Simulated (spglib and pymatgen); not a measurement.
```cif
data_Mn4Nd4Si8
_chemical_formula_sum 'Nd4 Mn4 Si8'
_space_group_name_H-M_alt 'Cmcm'
_space_group_IT_number 63
_space_group_name_Hall '-C 2c 2'
_cell_length_a 4.06279
_cell_length_b 17.69078
_cell_length_c 3.97476
_cell_angle_alpha 90.000
_cell_angle_beta 90.000
_cell_angle_gamma 90.000
loop_
_atom_site_label
_atom_site_type_symbol
_atom_site_symmetry_multiplicity
_atom_site_Wyckoff_symbol
_atom_site_fract_x
_atom_site_fract_y
_atom_site_fract_z
_atom_site_occupancy
Nd1 Nd 4 c 0.00000 0.10067 0.25000 1
Mn1 Mn 4 c 0.00000 0.24984 0.75000 1
Si1 Si 4 c 0.00000 0.32388 0.25000 1
Si2 Si 4 c 0.00000 0.46396 0.25000 1
```

Task: Decompose the zone-centre vibrations into irreducible representations and say which are IR or Raman active.

Result: Point group mmm, 8 atoms in the primitive cell, 24 modes. Γ = 4Ag + 4B1g + 4B3g + 4B1u + 4B2u + 4B3u. Acoustic: B1u + B2u + B3u. IR active: 3B1u + 3B2u + 3B3u. Raman active: 4Ag + 4B1g + 4B3g. Silent: none. (Labels as in phonopy's character tables, standard setting.)

Structure: Materials Project mp-9527, relaxed with DFT. Worked out with spglib and pymatgen to 0.01 Å.
